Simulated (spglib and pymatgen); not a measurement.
## PrSi2Mo2C: a form to analyse

PrSi2Mo2C: tetragonal, a = 4.2380 Å, b = 4.2380 Å, c = 5.4535 Å, α = 90.00°, β = 90.00°, γ = 90.00°.

### Question
Compute d for (0 3 -1) and (0 2 -1) and their interplanar angle.

### Answer
d(0 3 -1) = 1.368 Å, d(0 2 -1) = 1.975 Å, angle between normals 6.7°; both lie in the zone [-1 0 0].

### Question
Compute d for (2 -1 3) and (1 2 -2) and their interplanar angle.

### Answer
d(2 -1 3) = 1.312 Å, d(1 2 -2) = 1.556 Å, angle between normals 114.3°; both lie in the zone [-4 7 5].

### Question
Give the spacings of the planes (113) and (2 3 -1) and the angle between them.

### Answer
d(113) = 1.554 Å, d(2 3 -1) = 1.149 Å, angle between normals 71.5°; both lie in the zone [-10 7 1].

Coordinates from mp-21891 of the Materials Project (computed, not measured). (spglib and pymatgen; tolerance 0.01 Å.)
